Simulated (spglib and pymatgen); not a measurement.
Space group P6/mmm (No. 191); a = 8.515 Å, b = 8.515 Å, c = 3.982 Å, α = 90.00°, β = 90.00°, γ = 120.00°

| atom | site | symmetry | x | y | z |
|---|---|---|---|---|---|
| Tb | 1a | 6/mmm | 0.0000 | 0.0000 | 0.0000 |
| Tb | 2d | -6m2 | 0.3333 | 0.6667 | 0.5000 |
| Ga | 3f | mmm | 0.0000 | 0.5000 | 0.0000 |
| Ni | 6l | mm2 | 0.1802 | 0.3603 | 0.0000 |
| Ni | 6k | m2m | 0.3060 | 0.3060 | 0.5000 |

### Question
What layers does a cut along (110) meet, and what is the surface unit cell?

### Answer
Surface mesh 3.982 Å × 14.748 Å, angle 90.0°, area 58.73 Å². The stacking repeats (up to a lateral shift) every 4.257 Å. Layers (atoms within 0.1 Å grouped), per mesh:

```json
[
 {"layer": "1", "height (Å)": "0.00", "atoms": "Tb3 Ga Ni2", "gap to next (Å)": "1.30"},
 {"layer": "2", "height (Å)": "1.30", "atoms": "Ni2", "gap to next (Å)": "0.35"},
 {"layer": "3", "height (Å)": "1.65", "atoms": "Ni", "gap to next (Å)": "0.30"},
 {"layer": "4", "height (Å)": "1.96", "atoms": "Ni2", "gap to next (Å)": "0.17"},
 {"layer": "5", "height (Å)": "2.13", "atoms": "Ga2", "gap to next (Å)": "0.17"},
 {"layer": "6", "height (Å)": "2.30", "atoms": "Ni2", "gap to next (Å)": "0.30"},
 {"layer": "7", "height (Å)": "2.61", "atoms": "Ni", "gap to next (Å)": "0.35"},
 {"layer": "8", "height (Å)": "2.95", "atoms": "Ni2", "gap to next (Å)": "1.30"}
]
```

Coordinates from mp-1208350 of the Materials Project (computed, not measured). By spglib and pymatgen, symprec 0.01 Å.
